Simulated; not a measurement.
H$_{2}$Cl$_{2}$NTi (SMILES [NH2][Ti]([Cl])[Cl]), doublet, geometry from GFN2-xTB (such geometries of metal compounds can be far from the true shape) (the multiplicity is a formal guess); HF/def2-SVP run with an electronic-structure code.

Input for the program:
Input for the program:
```yaml
crystal:
  periodic: [false, false, false]
  atoms:
    - {symbol: Ti, position_ang: [0.25327371, -0.08235133, 0.18967728]}
    - {symbol: Cl, position_ang: [-1.19032260, -1.49863929, -0.46810774]}
    - {symbol: Cl, position_ang: [-0.07407923, 1.90975647, -0.47880577]}
    - {symbol: N, position_ang: [1.66559035, -0.54156265, 1.24736453]}
    - {symbol: H, position_ang: [2.38841877, 0.09029330, 1.59407986]}
    - {symbol: H, position_ang: [1.87525834, -1.47661754, 1.59899797]}
basis:
  gaussian:
    orbitals: def2-SVP
hamiltonian:
  xc: hf
magnetization: {spin_polarized: true, initial_magnetization: 1}
```

What the program printed (banner, timings and long lists left out):

```
Functional definition: HF
914 factors; integrals over basis functions are off by at most 1.3e-3 eV
mean field evaluation 1: about -49590.3658 eV, gradient 3.4e1 eV
mean field evaluation 2: about -49590.4725 eV, gradient 3.4e1 eV
mean field evaluation 4: about -49598.9797 eV, gradient 5.5e0 eV
mean field evaluation 8: about -49599.8450 eV, gradient 3.9e-1 eV
mean field evaluation 16: about -49599.8754 eV, gradient 1.2e-5 eV
mean field evaluation 32: about -49599.6583 eV, gradient 5.0e0 eV
mean field evaluation 64: about -49596.7765 eV, gradient 1.8e1 eV
mean field evaluation 96: about -49598.3419 eV, gradient 4.8e-1 eV
mean field evaluation 128: about -49591.9120 eV, gradient 2.0e1 eV
mean field evaluation 160: about -49594.9223 eV, gradient 2.3e0 eV
mean field evaluation 192: about -49594.0774 eV, gradient 3.0e1 eV
mean field evaluation 224: about -49596.2283 eV, gradient 1.9e0 eV
mean field evaluation 256: about -49599.6531 eV, gradient 1.6e0 eV
mean field -49599.87536092 eV, -1822.7617995107 hartree, gradient 7.7e-6 eV, S^2 0.757863; 5 other end points of the search recorded, 0 dependent functions left out
reference -49599.87536092 eV, -1822.7617995107 hartree; 33, 32 occupied and 58, 59 virtual orbitals, 914 factors
Total energy: -49599.87536092 eV, -1822.7617995107 hartree
```
